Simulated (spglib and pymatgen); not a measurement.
Space group Imm2 (No. 44); a = 3.8727 Å, b = 11.4902 Å, c = 5.3801 Å, α = 90.00°, β = 90.00°, γ = 90.00°

```
atom  site  symmetry       x       y       z
----  ----  --------  ------  ------  ------
Cu      4d       m..  0.0000  0.1709  0.0092
Sn      2b       mm2  0.5000  0.0000  0.4803
S       4d       m..  0.5000  0.1762  0.2367
S       2a       mm2  0.0000  0.0000  0.7779
```

List all atoms of the conventional cell.

12 atoms, in fractional coordinates:

| atom | x | y | z |
|---|---|---|---|
| Cu | 0.0000 | 0.1709 | 0.0092 |
| Cu | 0.0000 | 0.8291 | 0.0092 |
| Cu | 0.5000 | 0.3291 | 0.5092 |
| Cu | 0.5000 | 0.6709 | 0.5092 |
| Sn | 0.0000 | 0.5000 | 0.9803 |
| Sn | 0.5000 | 0.0000 | 0.4803 |
| S | 0.0000 | 0.3238 | 0.7367 |
| S | 0.0000 | 0.6762 | 0.7367 |
| S | 0.5000 | 0.1762 | 0.2367 |
| S | 0.5000 | 0.8238 | 0.2367 |
| S | 0.0000 | 0.0000 | 0.7779 |
| S | 0.5000 | 0.5000 | 0.2779 |

Structure: Materials Project mp-1225832, relaxed with DFT. (spglib and pymatgen; tolerance 0.01 Å.)
